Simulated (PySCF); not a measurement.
Gas-phase reaction: 2 AlF₂ + 2 Cl → 2 AlClF + F₂

Energies from PySCF (xtb for GFN2), thermal terms from the rigid-rotor harmonic-oscillator model, ideal gas at 1 bar. 'Table' is the NASA 1993 thermochemical table (part measured, part estimated). After a fit of one offset per element over all species, the range-separated, M06-2X, PBE0/def2-QZVP and CCSD(T)/def2-TZVPP enthalpies, where run, lie to one side of the table for AlF₂ (+60 kJ/mol), AlClF (+54 kJ/mol): a fault of the table's entry, another state or a shared error of the levels is possible; this was not checked at source. † marks an energy on the PBE0/def2-TZVP geometry and frequencies; other levels use their own. MP2 and CCSD(T) freeze the core. 6-31G* has spherical d functions here. Open shells (unrestricted): AlF₂ (multiplicity 2), Cl (multiplicity 2, electronic degeneracy 6), AlClF (multiplicity 2); the rest are closed-shell singlets. GFN2 has no spin-polarisation term. Spin-orbit splitting is ignored; it lowers the true energy and changes the entropy of Cl. B3LYP is the form with VWN-RPA correlation. MP2 isn't extrapolated to the basis-set limit; its ΔH°(298 K) is 196.8 kJ in def2-SVP and 183.1 kJ in def2-TZVPP. CCSD(T) isn't extrapolated to the basis-set limit; its ΔH°(298 K) is 181.5 kJ in def2-SVP and 176.7 kJ in def2-TZVPP. The harmonic model lacks anharmonicity and excited electronic states, which grow with temperature; levels with a mode under 35 cm⁻¹ are left out. The table's entry may be an old estimate for AlF₂, AlClF (not checked at source).

log10 K (1 bar standard state):

```tsv
T (K)	table	B3LYP/6-31G*	CCSD(T)/def2-TZVPP†	GFN2-xTB	MP2/def2-SVP†
500	-22.2	-20.9	-23.6	-15.9	-25.7
800	-15.8	-15.0	-16.8	-12.0	-18.1
1000	-13.6	-13.1	-14.5	-10.7	-15.5
1800	-9.9	-9.7	-10.5	-8.4	-11.1
2500	-8.6	-8.5	-9.1	-7.7	-9.6
```
Ten kJ in ΔG° is worth 1.04 decades in K at 500 K and 0.21 at 2500 K.
